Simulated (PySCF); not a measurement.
Gas-phase reaction: 2 BCl + 2 Cl + H2O2 → 2 BCl2OH

Computed with PySCF (xtb for GFN2) and rigid-rotor harmonic-oscillator thermochemistry at 1 bar. S°(298 K) at PBE0/def2-TZVP differs from the NASA 1993 table for H2O2 (-8 J/mol/K); whether the harmonic model or the table's entry is off was not settled. † marks an energy on the PBE0/def2-TZVP geometry and frequencies; other levels use their own. MP2 and CCSD(T) freeze the core. 6-31G* has spherical d functions here. Open shells (unrestricted): Cl (multiplicity 2, electronic degeneracy 6); the rest are closed-shell singlets. GFN2 has no spin-polarisation term. Spin-orbit splitting is ignored; it lowers the true energy and changes the entropy of Cl. B3LYP is the form with VWN-RPA correlation. No R ln 2 is added for the mirror-image form of H2O2. BCl2OH: computed as isolated molecules; such fragments, hydroxides, amides, oligomers or adducts are transient or little studied in the gas. MP2 isn't extrapolated to the basis-set limit; its ΔH°(298 K) is -1772.3 kJ in def2-SVP and -1770.2 kJ in def2-TZVPP. CCSD(T) isn't extrapolated to the basis-set limit; its ΔH°(298 K) is -1660.5 kJ in def2-SVP and -1655.9 kJ in def2-TZVPP. The harmonic model lacks anharmonicity and excited electronic states, which grow with temperature; levels with a mode under 35 cm⁻¹ are left out. Internal rotation in H2O2, BCl2OH is treated as a harmonic vibration of one conformer, which makes the entropy rough. Warning, point group unlike the PBE0 one: H2O2 (GFN2-xTB).

| level | ΔE electronic, kJ | ΔH°(298 K), kJ | ΔS°(298 K), J/K | ΔG°(1600 K), kJ |
|---|---|---|---|---|
| B3LYP/6-31G* | -1700 | -1680 | -400 | -1040 |
| B3LYP/def2-TZVP† | -1687 | -1668 | -398 | -1032 |
| BLYP/def2-TZVP† | -1643 | -1623 | -398 | -987 |
| CCSD(T)/def2-SVP† | -1680 | -1661 | -398 | -1025 |
| GFN2-xTB | -1572 | -1560 | -389 | -949 |
| HF/def2-TZVP† | -1547 | -1528 | -398 | -892 |
| MP2/def2-SVP† | -1792 | -1772 | -398 | -1137 |
| PBE0/def2-SVP† | -1809 | -1789 | -398 | -1154 |
| PBE0/def2-TZVP | -1756 | -1736 | -398 | -1100 |
| ωB97M-V/def2-TZVP† | -1732 | -1712 | -398 | -1077 |
ΔH° is lowest at PBE0/def2-SVP† and highest at HF/def2-TZVP†. No reference value is set beside these.
